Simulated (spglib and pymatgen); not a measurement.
# Y$_{4}$MgRh structure problem

A powder of Y4MgRh is cubic.

Simulated powder pattern, Cu Kα, λ = 1.54184 Å (kinematic, ideal powder, no thermal factors, no anomalous dispersion; the 18 strongest lines at most, above 1 %, up to 2θ = 90°):

| 2θ (°) | I/Imax (%) |
|---|---|
| 11.11 | 31 |
| 28.21 | 26 |
| 31.79 | 44 |
| 33.77 | 100 |
| 36.87 | 36 |
| 38.62 | 8.8 |
| 47.06 | 10 |
| 47.55 | 7.3 |
| 50.86 | 11 |
| 54.46 | 7.3 |
| 56.63 | 42 |
| 57.91 | 14 |
| 67.59 | 10 |
| 69.51 | 7.8 |
| 70.66 | 13 |
| 84.26 | 8.5 |
| 85.34 | 14 |
| 87.13 | 14 |

Problem. Index the lines and give the lattice centring and cell parameters.

Solution. Centring F, a = 13.7907 Å, b = 13.7907 Å, c = 13.7907 Å, α = 90.00°, β = 90.00°, γ = 90.00°. Lines: 11.11° (111), 28.21° (331), 31.79° (422), 33.77° (511)+(333), 36.87° (440), 38.62° (531), 47.06° (551)+(711), 47.55° (640), 50.86° (731)+(553), 54.46° (733), 56.63° (660)+(822), 57.91° (555)+(751), 67.59° (933)+(755), 69.51° (10 2 0)+(862), 70.66° (951)+(773), 84.26° (884)+(12 0 0), 85.34° (11 5 1)+(777), 87.13° (10 6 4)+(12 2 2). The structure behind the pattern has space group F-43m (No. 216); the lines alone need not fix it.

The structure is the DFT-relaxed one (GGA, GGA+U or r2SCAN) of Materials Project entry mp-1207807. (spglib and pymatgen; tolerance 0.01 Å.)
